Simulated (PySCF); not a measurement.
Gas-phase reaction: 2 (HBO₂)₃ = 2 B(OH)₃ + 2 B₂O₂ + O₂

Computed with PySCF (xtb for GFN2) and rigid-rotor harmonic-oscillator thermochemistry at 1 bar. † marks an energy on the PBE0/def2-TZVP geometry and frequencies; other levels use their own. MP2 and CCSD(T) freeze the core. 6-31G* has spherical d functions here. Open shells (unrestricted): O₂ (multiplicity 3); the rest are closed-shell singlets. GFN2 has no spin-polarisation term. MP2 isn't extrapolated to the basis-set limit. CCSD(T) isn't extrapolated to the basis-set limit. Warning, large T1 diagnostic: B₂O₂ (CCSD(T)/def2-SVP†).

```csv
level,"ΔH°(298 K), kJ"
CCSD(T)/def2-SVP†,1530
GFN2-xTB,1561
HF/6-31G*,[?]
HF/def2-TZVP†,1606
M06-2X/def2-TZVP†,[?]
MP2/def2-TZVPP†,[?]
ωB97M-V/def2-TZVP†,[?]
ωB97X-V/def2-TZVP†,1578
```

**Question.** Some entries are withheld; supply them.

**Answer.** 
- HF/6-31G*, ΔH°(298 K), kJ: 1615
- M06-2X/def2-TZVP†, ΔH°(298 K), kJ: 1678
- MP2/def2-TZVPP†, ΔH°(298 K), kJ: 1566
- ωB97M-V/def2-TZVP†, ΔH°(298 K), kJ: 1594
